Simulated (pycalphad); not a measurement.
Computed with pycalphad from the COST 507 light-alloy database (1999), at 1 atm. The database dates from 1999; later assessments differ in places, in temperatures and in the compounds included. Amounts are mole fractions of atoms.

Give the equilibrium state of Cu-2.762Y (wt.%) at 402 °C.


```
T = 675.00 K, P = 101325 Pa, N = 1 mol of atoms
G = -28681 J/mol, H = 8036 J/mol, S = 54.39 J/(mol K)  (SER reference)
chemical potentials (J/mol): Cu -26819, Y -120403
phase             fraction      x(Cu)       x(Y)
FCC_A1              0.8582     1.0000   3.19e-14
CU6Y                0.1418     0.8597     0.1403
```

Give the equilibrium state of Cu-2.762Y (wt.%) at 1027 °C.

liquid, fraction 0.538, with 5.1 Y wt.%; fcc, fraction 0.462, with <0.01 Y wt.%.

Database names, with the compositions (at.%) that they take in these runs: CU6Y: Cu 85-87 Y 13-15. FCC_A1 is fcc.
